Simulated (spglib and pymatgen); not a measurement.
**LiMnAsO5: a form to analyse**

Space group P-1 (No. 2); a = 5.293 Å, b = 5.449 Å, c = 7.056 Å, α = 105.84°, β = 105.72°, γ = 103.04°

| atom | site | symmetry | x | y | z |
|---|---|---|---|---|---|
| Li | 2i | 1 | 0.2877 | 0.1866 | 0.2668 |
| Mn | 1c | -1 | 0.0000 | 0.5000 | 0.0000 |
| Mn | 1g | -1 | 0.0000 | 0.5000 | 0.5000 |
| As | 2i | 1 | 0.3135 | 0.1587 | 0.7612 |
| O | 2i | 1 | 0.3696 | 0.7025 | 0.0378 |
| O | 2i | 1 | 0.6822 | 0.1634 | 0.3525 |
| O | 2i | 1 | 0.2530 | 0.2979 | 0.5668 |
| O | 2i | 1 | 0.0652 | 0.1572 | 0.8780 |
| O | 2i | 1 | 0.1115 | 0.4643 | 0.2642 |

**Question.** Treat the ions as point charges Li +1, Mn +4, As +5, O -2: what are the Madelung potentials and the lattice sum per formula unit?

**Answer.** Ewald energy -365.37 eV per LiMnAsO5 (-35253 kJ/mol). Potentials: Li (2i) -17.67 V, Mn (1c) -45.36 V, Mn (1g) -45.53 V, As (2i) -52.21 V, O (2i at 0.370, 0.703, 0.038) 28.52 V, O (2i at 0.682, 0.163, 0.352) 27.35 V, O (2i at 0.253, 0.298, 0.567) 28.12 V, O (2i at 0.065, 0.157, 0.878) 27.58 V, O (2i at 0.112, 0.464, 0.264) 23.56 V (zero of potential: the cell average). This is the point-charge term alone, without repulsion, polarisation or covalency.

Structure: Materials Project mp-1105934, relaxed with DFT. By spglib and pymatgen, symprec 0.01 Å.
